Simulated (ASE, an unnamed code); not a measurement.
# Twisted 1T-SnS2/1T-ZrS2 bilayer, 27.80° (78 atoms): support functions against a reference, part 2 of 2

Wanted: errors and times of a linear-scaling basis for twisted 1T-SnS2/1T-ZrS2 bilayer, 27.80° (78 atoms). A setting counts as converged where the r.m.s. difference of forces stays under 1 % of the r.m.s. force.

unnamed code; Kohn-Sham DFT, PBE+D4, PAW (set soft_2), plane waves.

The cell: 13 Sn, 52 S and 13 Zr. Beside vacuum, support functions can miss their usual error bounds without a warning. The Brillouin zone is sampled at Γ only, in a cell whose shortest periodic width is 11 Å.

So far: Set-up; Plane-wave single point; Local order.

## 3. Local order (continued)

Local excerpt of 8 atoms (numbers count through the whole input) about S78, which bears the longest force; x, y, z are measured from there.

```csv
atom,x,y,z,distance (Å),bonds,Löwdin charge (e),Fx,Fy,Fz (eV/Å)
S78,0.00,0.00,0.00,0.00,3,-0.34,-0.113,-0.026,0.386
Zr67,-0.51,2.04,1.48,2.57,6,0.81,0.073,0.153,0.008
Zr76,2.01,-0.59,1.49,2.57,6,0.80,0.108,0.094,-0.199
Zr49,-1.53,-1.47,1.50,2.60,6,0.81,0.035,-0.001,-0.204
S23,0.45,-0.16,-3.26,3.30,3,-0.32,0.081,0.006,0.043
S56,1.52,1.48,2.93,3.62,3,-0.33,-0.085,-0.077,0.071
S68,-2.04,0.57,2.93,3.62,3,-0.33,0.052,0.062,0.089
S77,0.53,-2.06,2.94,3.63,3,-0.33,-0.191,0.105,0.092
```

The column of bonds counts only the pairs S-Sn within 3.02 Å, S-Zr within 3.28 Å; other neighbours, such as metal atoms beside each other in a compound, aren't counted, and periodic images can show an atom twice.

## 4. Support functions medium

With localised support functions most steps grow linearly with size, though the diagonalisation grows faster unless the density matrix is cut; this run measures error and cost at this size.

This step: Kohn-Sham DFT, PBE+D4, PAW (set soft_2), localised support functions (medium) (unnamed code).

Input file input.yaml:

```yaml
crystal:
  lattice:
    - [13.1783, 0.0, 0.0]
    - [-6.58915, 11.41274, 0.0]
    - [0.0, 0.0, 25.17]
  atoms:
    [... the 78 atom lines of step 2 ...]
kpoints:
  mp_grid: { grid: [1, 1, 1] }
hamiltonian:
  xc: pbe
  dispersion: d4
scf:
  occupations: { method: fixed }
  eigensolver: { kind: { support_functions: { accuracy: medium } } }
  mixing: { beta: 0.2 }
  max_iter: 150
output:
  forces: true
  eigenvalues: true
```

Started as:

```sh
$ dft run input.yaml --threads 8 --pin off --max-ram 15872MiB --backend cpu --events-out ev --progress --plain --runs-dir out
```

Numbers of over 12 decimals in the logs are rounded to 6 here.

The program printed:

```text
Warning: scf.eigensolver.kind.support_functions: disabling space-group detection — the functions' gradient is summed over unrotated k-points, so no spatial operation reduces the k-mesh or symmetrises the density; time reversal is kept, so that k and −k are solved as one point where they differ and the mesh holds both, and exact exchange and, on two spinor components, a DFT+U term hold to it where the run has them: [...]
settings of this run that can trade accuracy for cost: scf.eigensolver.kind.support_functions [...]
[...]
Crystal: 78 atoms, lattice volume = 3785.581 Å³
Basis set: ecut = 420 eV, 73873 PW (Γ), exchange–correlation on 180×180×360 points (8 copies of the dense FFT grid, shifted against one another)
Bands: 390, of which v1, the nominal top of the filled ones, is band 325 counted from 1 (324 counted from 0)
Symmetry: 1 space group operations
k-points: 1
[...]
SCF iter   1: F=—  HF=-179678.919952 eV  |F-HF|=—  |Δ(HF+E_count)|=         —  Δρ=3.04e-2  dr2=5.37e1  ethr=1.00e-1
[...]
SCF iter  15: F=—  HF=-179707.434161 eV  |F-HF|=—  |Δ(HF+E_count)|=   8.82e-4  Δρ=1.08e-5  dr2=4.54e-6  ethr=2.46e-9  κ⁻¹=1.8e-5(r=7)
SCF iter  16: F=-179707.434925 eV  HF=-179707.434925 eV  |F-HF|=3.21e-7  |Δ(HF+E_count)|=   7.64e-4  Δρ=4.93e-6  dr2=9.97e-7  ethr=6.98e-10
SCF 1 converged in 16 iterations: F = -179707.449271 eV  dr2 = 9.97e-7
[...]
SCF converged after 16 iterations
Stability not checked: this state was not tested for a lower state beside it, because the mixer in use, unlike msr1, does not test its closes by its own steps (another_mixer; see scf.mixing.algorithm and scf.lower_state_search)
Free energy (F): -179707.449271 eV
[...]
Internal energy: -179707.449271 eV  (E = F + TS)
E sigma→0 (E₀):  -179707.449271 eV
Fermi energy:    -0.219487 eV
[...]
Σ components = -179707.449271   (vs F -179707.449271, Δ=0.00e0)
--- Forces (eV/Å), atoms counted from 1 ---
  atom   1  Sn     0.01891704     0.13563366     0.04191171
  atom   2  S      0.11925906    -0.01599906     0.07701197
  atom   3  S     -0.01788334     0.02490118    -0.03245226
  atom   4  Sn    -0.03860709     0.10746625     0.00040057
[...]
atom  78  S     -0.11265926    -0.02571233     0.38626161
  max |Σ_I F_I| component: 2.71e-3 eV/Å
--- Band table (eV) ---
[...]
```

It took 100 s on 8 threads of Arm Neoverse V2, shared host; peak memory 5.6 GiB; 13 min of CPU time.

The program notes that the band table was not solved further than the SCF left it and it switched symmetry off.

Keys that differ from the reference: support_functions.accuracy = "medium", scf.max_iter = 150 and scf.mixing.beta = 0.2.

Forces differ from the reference by 0.66 meV/Å r.m.s., 0.62 % of their size, within a tolerance of 1 %; the energy by -0.78 meV/atom. It took 100 s and 16 cycles; the reference's time can't be set against it, since the two runs asked for unlike analyses.

## 5. The ladder side by side

Differences are against the plane-wave reference (Kohn-Sham DFT, PBE+D4, PAW (set soft_2), plane waves), whose r.m.s. force component is 0.106 eV/Å. Energies are set beside the reference only for runs with its functional, potentials and electron count. Times are for 8 threads of Arm Neoverse V2, shared host. The reference's time includes the DOS and grids, which some other runs skip.

```csv
run,"Δ force, r.m.s. (meV/Å)",share of r.m.s. force (%),Δ energy (meV/atom),Δ gap (eV),cycles,time,host memory (GiB)
reference,-,-,-,-,9,31 s,4.6
support functions medium,0.663,0.625,-0.778,2.0e-4,16,100 s,5.6
```

## 6. Outcome

```json
{
  "free energy per atom": "-2303.9409 eV/atom",
  "r.m.s. force component": "0.1062 eV/Å",
  "gap (highest filled to lowest empty level)": "1.622 eV",
  "potential in mid-vacuum, over the Fermi level": "6.405 eV",
  "wall time of the 2 DFT runs": "2.2 min"
}
```

**Reading.** Against plane waves at 420 eV, the forces differ by 0.66 meV/Å (0.62 %) with support functions medium. At 78 atoms the run with support functions medium takes roughly 3.2 times the time of plane waves (whose run also made extra analyses, so the like-for-like ratio is larger), in 16 SCF cycles against 9. Differences between support functions and plane waves include what basis error the plane-wave run still has.

Between filled and empty levels lie 1.62 eV at Γ alone; the mesh holds the band edges only if they fold onto it, so the gap at this level can be narrower or closed, while semilocal functionals tend to narrow gaps against experiment. The potential stands 6.41 eV above the highest filled level over the upper face and 6.40 eV under the lower one, a reading of the ionisation potential at this level on the run's k-points. With the cutoffs above, all S atoms have 3, all Sn atoms have 6 and all Zr atoms have 6 bonded neighbours.

Caveats: The geometry was built by rule, was displaced at random and isn't relaxed at this level: its force components are 0.11 eV/Å r.m.s.

[Logs are printed without paths, hosts, clocks, repeated set-up lines and the standing remarks that a program may print on its own settings, such as how far it seeks lower states.]

[Hosts, paths, dates, database ids (printed as entryN), source tags and the programs' standing remarks are cut or masked in the printed files.]
